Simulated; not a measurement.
Output of an unnamed-code run (abridged):

```
WARN basis.ecutwfc = 420 eV, the default
WARN dft: RAYON_NUM_THREADS=1 ignored (pool sized by the plan → 1); use --threads N
Pseudopotentials: kind: paw
Pseudopotential: La, paw, valence charge 11
Pseudopotential: Ta, paw, valence charge 13
Pseudopotential: O, paw, valence charge 6
Crystal: 24 atoms, lattice volume = 325.658 Å³
Basis set: ecut = 420 eV, 6347 PW (Γ)
Bands: 120, of which v1, the nominal top of the filled ones, is band 96 counted from 1 (95 counted from 0)
Symmetry: 4 space group operations
Space group: P21/c (ITA 14), of the structure as read, at distance tolerance 6.9e-5 Å
k-points: 30 of 80
PAW frozen core: La, regenerated for the run's functional, and the local potential with it
PAW frozen core: Ta, regenerated for the run's functional, and the local potential with it
PAW frozen core: O, regenerated for the run's functional, and the local potential with it
Initial density: superposition of atomic densities (neutral atoms: chi_scale 0, normalization atom), corrected by the library's trained network
Initial wavefunctions: pseudopotential atomic-orbital guess
Eigensolver: davidson
Functional: x = slater, c = lda
SCF iter   1: F=—  HF=-71958.461515 eV  |F-HF|=—  |Δ(HF+E_count)|=         —  Δρ=1.93e-2  dr2=1.20e0  ethr=1.77e-3  ⟨swp⟩=4.2  Hψ=12958  notcnv=0
all-band conjugate gradients solve this SCF's bands
preconditioner: auto → Resta (q_TF=auto, 2.498 Å⁻¹)
SCF iter   2: F=—  HF=-71958.209656 eV  |F-HF|=—  |Δ(HF+E_count)|=   2.52e-1  S|Δr|=    0.00e0  Δρ=6.44e-3  dr2=6.41e-2  ethr=6.24e-4  ⟨swp⟩=2.0  Hψ=6542  notcnv=0  defer=580
SCF iter   3: F=—  HF=-71958.194486 eV  |F-HF|=—  |Δ(HF+E_count)|=   1.52e-2  S|Δr|=    0.00e0  Δρ=2.31e-3  dr2=1.10e-2  ethr=3.34e-5  ⟨swp⟩=2.0  Hψ=5269  notcnv=0  defer=580
SCF iter   4: F=—  HF=-71958.192317 eV  |F-HF|=—  |Δ(HF+E_count)|=   2.17e-3  S|Δr|=    0.00e0  Δρ=7.58e-4  dr2=1.63e-3  ethr=5.74e-6  ⟨swp⟩=2.2  Hψ=4767  notcnv=0  defer=580
SCF iter   5: F=—  HF=-71958.192031 eV  |F-HF|=—  |Δ(HF+E_count)|=   2.85e-4  S|Δr|=    0.00e0  Δρ=2.15e-4  dr2=1.96e-4  ethr=8.51e-7  ⟨swp⟩=2.0  Hψ=5407  notcnv=0  defer=580
SCF iter   6: F=—  HF=-71958.192022 eV  |F-HF|=—  |Δ(HF+E_count)|=   8.82e-6  S|Δr|=    0.00e0  Δρ=6.57e-5  dr2=2.07e-5  ethr=1.02e-7  ⟨swp⟩=2.0  Hψ=5143  notcnv=0  defer=580
SCF iter   7: F=—  HF=-71958.191818 eV  |F-HF|=—  |Δ(HF+E_count)|=   2.04e-4  S|Δr|=    0.00e0  Δρ=2.32e-5  dr2=2.12e-6  ethr=1.08e-8  ⟨swp⟩=2.6  Hψ=5323  notcnv=0  defer=577
SCF iter   8: F=—  HF=-71958.191818 eV  |F-HF|=—  |Δ(HF+E_count)|=   6.30e-8  S|Δr|=    0.00e0  Δρ=1.10e-5  dr2=3.50e-7  ethr=1.10e-9  ⟨swp⟩=2.5  Hψ=5406  notcnv=0  defer=577
SCF iter   9: F=-71958.191818 eV  HF=-71958.191818 eV  |F-HF|=6.20e-8  |Δ(HF+E_count)|=   3.14e-8  S|Δr|=    0.00e0  Δρ=5.55e-6  dr2=8.55e-8  ethr=5.21e-11  ⟨swp⟩=16.2  Hψ=20785  notcnv=0
SCF 1 converged in 9 iterations: F = -71958.191818 eV  dr2 = 8.55e-8
SCF converged after 9 iterations
Stability not checked (fill_not_monotonic)
Free energy (F): -71958.191818 eV
Harris-Foulkes:  -71958.191818 eV  (|F-HF|=6.20e-8)
Internal energy: -71958.191818 eV  (E = F + TS)
E sigma→0 (E₀):  -71958.191818 eV
Fermi energy:    10.996291 eV
Step filling:    the computed levels leave a gap of 3.4901 eV = 17.5 smearing widths
--- Per-component energies (eV) ---
  E_band       = -859.305566
  E_kinetic    = 5012.001799
  E_local      = -10396.999489  (includes V_loc(G=0)·N_el)
  E_nonlocal   = 1278.828405
  E_hartree    = 3739.367868
  E_xc         = -2580.313386
  E_vxc        = -2896.925289  (∫ρ·V_xc dr)
  E_paw        = -55929.679318  (= ΣΔE_a)
  E_vpaw       = -1334.984602  (= ΣTr[D̂ρ^β])
  E_aug_tail   = 0.040387  (compensation charges beyond the density's cutoff)
  E_ewald      = -13085.315304
  E_core_change = 3.877220  (= ΣΔE_core)
  E_smearing   = 0.000000  (= −TS)
  E_closure    = 0.000000  (closes the sum)
  Σ components = -71958.191818   (vs F -71958.191818, Δ=0.00e0)
--- Forces (eV/Å), atoms counted from 1 ---
  atom   1  La    -0.00285026     0.02359836     0.08708710
  atom   2  La     0.00285026     0.02359836    -0.08708710
  atom   3  La     0.00285026    -0.02359836    -0.08708710
  atom   4  La    -0.00285026    -0.02359836     0.08708710
  atom   5  Ta    -0.59520670     0.11184956    -0.18611548
  atom   6  Ta     0.59520670     0.11184956     0.18611548
  atom   7  Ta     0.59520670    -0.11184956     0.18611548
  atom   8  Ta    -0.59520670    -0.11184956    -0.18611548
  atom   9  O      0.10550257     0.02695248     0.12195001
  atom  10  O     -0.10550257     0.02695248    -0.12195001
  atom  11  O     -0.10550257    -0.02695248    -0.12195001
  atom  12  O      0.10550257    -0.02695248     0.12195001
  atom  13  O      0.09352708    -0.06557086    -0.05957885
  atom  14  O     -0.09352708    -0.06557086     0.05957885
  atom  15  O     -0.09352708     0.06557086     0.05957885
  atom  16  O      0.09352708     0.06557086    -0.05957885
  atom  17  O      0.41802928     0.39862088    -0.09539894
  atom  18  O     -0.41802928     0.39862088     0.09539894
  atom  19  O     -0.41802928    -0.39862088     0.09539894
  atom  20  O      0.41802928    -0.39862088    -0.09539894
  atom  21  O      0.28757481    -0.42706276     0.07754795
  atom  22  O     -0.28757481    -0.42706276    -0.07754795
  atom  23  O     -0.28757481     0.42706276    -0.07754795
  atom  24  O      0.28757481     0.42706276     0.07754795
  max |Σ_I F_I| component: 1.67e-16 eV/Å
--- Stress (GPa, compression-positive) ---
       -3.702770       0.000000       0.597301
        0.000000      -5.321200       0.000000
        0.597302       0.000000      -6.368371
  P = ⅓ Tr σ = -5.1308 GPa (-51.308 kbar)
  The stress holds the Pulay correction. Without it, at fixed plane waves, as pw.x and ABINIT print it: P = -5.9275 GPa
--- Band table (eV; the first three rows and the last of 30) ---
  k-point 0: bands = ["-57.7939", "-57.7931", "-57.7925", "-57.7917", "-24.4792", "-24.4715", "-24.4713", "-24.4670", "-24.4390", "-24.4380", "-24.4094", "-24.4026", "-24.3937", "-24.3890", "-24.3441", "-24.3385", "-20.5623", "-20.4758", "-20.4487", [...]
  k-point 1: bands = ["-57.7938", "-57.7932", "-57.7924", "-57.7919", "-24.4759", "-24.4710", "-24.4703", "-24.4680", "-24.4284", "-24.4270", "-24.4092", "-24.4021", "-24.3953", "-24.3874", "-24.3580", "-24.3515", "-20.5489", "-20.4756", "-20.4688", [...]
  k-point 2: bands = ["-57.7935", "-57.7935", "-57.7921", "-57.7921", "-24.4711", "-24.4711", "-24.4702", "-24.4702", "-24.4105", "-24.4105", "-24.4044", "-24.4044", "-24.3891", "-24.3891", "-24.3773", "-24.3773", "-20.5148", "-20.5148", "-20.4531", [...]
  k-point 29: bands = ["-57.7930", "-57.7930", "-57.7926", "-57.7926", "-24.4743", "-24.4743", "-24.4731", "-24.4731", "-24.4072", "-24.4072", "-24.4049", "-24.4049", "-24.3841", "-24.3841", "-24.3804", "-24.3804", "-20.4960", "-20.4960", [...]
```

The structure:

```xyz
24
Lattice="7.6307 0.0000 0.0000 0.0000 5.5725 0.0000 -1.5524 0.0000 7.6585" Properties=species:S:1:pos:R:3 pbc="T T T"
La     2.4678     4.3159     0.7390
La     4.3867     1.5296     3.0902
La     3.6105     1.2566     6.9195
La     1.6917     4.0428     4.5683
Ta     0.8208     1.4784     2.3014
Ta     6.0337     4.2646     1.5279
Ta     5.2575     4.0941     5.3571
Ta     0.0446     1.3079     6.1307
O      1.1941     0.9222     0.3921
O      5.6605     3.7085     3.4371
O      4.8843     4.6502     7.2664
O      0.4179     1.8640     4.2214
O      0.0807     3.2660     1.6274
O      6.7739     0.4798     2.2018
O      5.9977     2.3065     6.0311
O     -0.6955     5.0927     5.4567
O      2.3860     2.6709     2.5587
O      4.4686     5.4571     1.2706
O      3.6924     2.9016     5.0998
O      1.6098     0.1154     6.3880
O      1.9874     0.0574     2.7767
O      4.8672     2.8436     1.0526
O      4.0910     5.5151     4.8819
O      1.2112     2.7288     6.6059
```

Problem. Write an input that gives this output.

Solution. Other spellings and defaults could give the same log, and not every line can be read from it. The input that was run (DFT, LDA (PW92), plane waves, default PAW files made with PBE):

Input for the unnamed code:
```yaml
# LaTaO4
crystal:
  lattice:
    - [7.630733, 0.000000, 0.000000]
    - [0.000000, 5.572492, 0.000000]
    - [-1.552383, 0.000000, 7.658531]
  atoms:
    - { symbol: La, position: [0.343040, 0.774500, 0.096500] }
    - { symbol: La, position: [0.656960, 0.274500, 0.403500] }
    - { symbol: La, position: [0.656960, 0.225500, 0.903500] }
    - { symbol: La, position: [0.343040, 0.725500, 0.596500] }
    - { symbol: Ta, position: [0.168700, 0.265300, 0.300500] }
    - { symbol: Ta, position: [0.831300, 0.765300, 0.199500] }
    - { symbol: Ta, position: [0.831300, 0.734700, 0.699500] }
    - { symbol: Ta, position: [0.168700, 0.234700, 0.800500] }
    - { symbol: O, position: [0.166900, 0.165500, 0.051200] }
    - { symbol: O, position: [0.833100, 0.665500, 0.448800] }
    - { symbol: O, position: [0.833100, 0.834500, 0.948800] }
    - { symbol: O, position: [0.166900, 0.334500, 0.551200] }
    - { symbol: O, position: [0.053800, 0.586100, 0.212500] }
    - { symbol: O, position: [0.946200, 0.086100, 0.287500] }
    - { symbol: O, position: [0.946200, 0.413900, 0.787500] }
    - { symbol: O, position: [0.053800, 0.913900, 0.712500] }
    - { symbol: O, position: [0.380650, 0.479300, 0.334100] }
    - { symbol: O, position: [0.619350, 0.979300, 0.165900] }
    - { symbol: O, position: [0.619350, 0.520700, 0.665900] }
    - { symbol: O, position: [0.380650, 0.020700, 0.834100] }
    - { symbol: O, position: [0.334200, 0.010300, 0.362560] }
    - { symbol: O, position: [0.665800, 0.510300, 0.137440] }
    - { symbol: O, position: [0.665800, 0.989700, 0.637440] }
    - { symbol: O, position: [0.334200, 0.489700, 0.862560] }
kpoints:
  mp_grid: { grid: [4, 5, 4] }
hamiltonian:
  xc: lda
  pseudopotentials: { kind: paw }
scf:
  occupations: { method: cold, width: 0.2 }
output:
  forces: true
  eigenvalues: true
  stress: true
```

The starting cell comes from a database of published, mostly measured structures (it also holds non-ambient and calculated ones), without a prior relaxation at this level. Its lattice was rescaled by a random factor within 2.5 % of one. Spin-orbit coupling is off. With a pressure of about -5 GPa the cell is away from its equilibrium volume at this level. The unnamed code's pressure includes its estimate of the finite-basis (Pulay) stress. Without the estimate this run gives -5.93 GPa.

The unnamed code is an electronic-structure program.
